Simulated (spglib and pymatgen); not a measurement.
Simulated powder pattern, Cu Kα, λ = 1.54184 Å (kinematic, ideal powder, no thermal factors, no anomalous dispersion; the 14 strongest lines at most, above 1 %, up to 2θ = 90°):

```csv
2θ (°),I/Imax (%)
12.57,34
15.92,55
18.69,29
21.11,58
21.46,29
22.91,73
25.92,27
28.60,90
31.10,32
35.35,32
36.75,100
37.65,49
38.72,38
39.65,25
```

Problem. To which candidate does the pattern belong?
A. Cu2H3ClO3, C2/m (No. 12), a = 10.1226 Å, b = 6.9111 Å, c = 6.1610 Å, α = γ = 90.00°, β = 115.90°
B. Cu2H3ClO3, P2₁/m (No. 11), a = 5.7418 Å, b = 6.1733 Å, c = 5.8011 Å, α = γ = 90.00°, β = 90.60°
C. BaH2Cl2O, Pnma (No. 62), a = 11.1367 Å, b = 4.6514 Å, c = 9.0929 Å, α = β = γ = 90.00°
D. BaH5ClO3, P4/nmm, origin choice 1 (No. 129), a = b = 4.5602 Å, c = 11.6867 Å, α = β = γ = 90.00°

Solution. C, BaH2Cl2O, Pnma (No. 62), a = 11.1367 Å, b = 4.6514 Å, c = 9.0929 Å, α = β = γ = 90.00°

Other candidates: Cu2H3ClO3, DFT-relaxed, Materials Project mp-1181656; BaH5ClO3, DFT-relaxed, Materials Project mp-642834; Cu2H3ClO3, DFT-relaxed, Materials Project mp-559094.

The structure is the DFT-relaxed one (GGA, GGA+U or r2SCAN) of Materials Project entry mp-642661. By spglib and pymatgen, symprec 0.01 Å.
